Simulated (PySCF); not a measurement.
Gas-phase reaction: 2 ZrCl4.H2O + 2 ClO → 2 ZrOCl2 + 3 Cl2 + 2 H2O

Computed with PySCF (xtb for GFN2) and rigid-rotor harmonic-oscillator thermochemistry at 1 bar. † marks an energy on the PBE0/def2-TZVP geometry and frequencies; other levels use their own. Open shells (unrestricted): ClO (multiplicity 2, electronic degeneracy 4); the rest are closed-shell singlets. GFN2 has no spin-polarisation term. Spin-orbit splitting is ignored; it lowers the true energy and changes the entropy of ClO. B3LYP is the form with VWN-RPA correlation. Zr: scalar-relativistic def2 core potential, no spin-orbit coupling. Adducts (ZrCl4.H2O) have no counterpoise correction, and HF, PBE, BLYP, B3LYP and PBE0 lack dispersion. ZrCl4.H2O, ZrOCl2: computed as isolated molecules; such fragments, hydroxides, amides, oligomers or adducts are transient or little studied in the gas. The harmonic model lacks anharmonicity and excited electronic states, which grow with temperature; levels with a mode under 35 cm⁻¹ are left out. Soft modes under 120 cm⁻¹ make the harmonic entropy rough for ZrCl4.H2O, ZrOCl2.

| level | ΔE electronic, kJ | ΔH°(298 K), kJ | ΔS°(298 K), J/K | ΔG°(1800 K), kJ |
|---|---|---|---|---|
| B3LYP/def2-TZVP† | 438 | 423 | 389 | -204 |
| GFN2-xTB | 669 | 661 | 349 | 109 |
| M06-2X/def2-TZVP† | 491 | 475 | 389 | -152 |
| PBE/def2-SVP | 527 | 512 | 390 | -118 |
| PBE/def2-TZVP† | 429 | 414 | 389 | -214 |
| PBE0/def2-QZVP† | 449 | 434 | 389 | -193 |
| PBE0/def2-SVP† | 562 | 547 | 389 | -81 |
| r2SCAN/def2-TZVP† | 522 | 507 | 389 | -121 |
| LDA/def2-TZVP† | 515 | 500 | 389 | -127 |
| ωB97M-V/def2-TZVP† | 481 | 466 | 389 | -161 |
| ωB97X-V/def2-TZVP† | 488 | 473 | 389 | -154 |
ΔH° is lowest at PBE/def2-TZVP† and highest at GFN2-xTB. No reference value is set beside these.
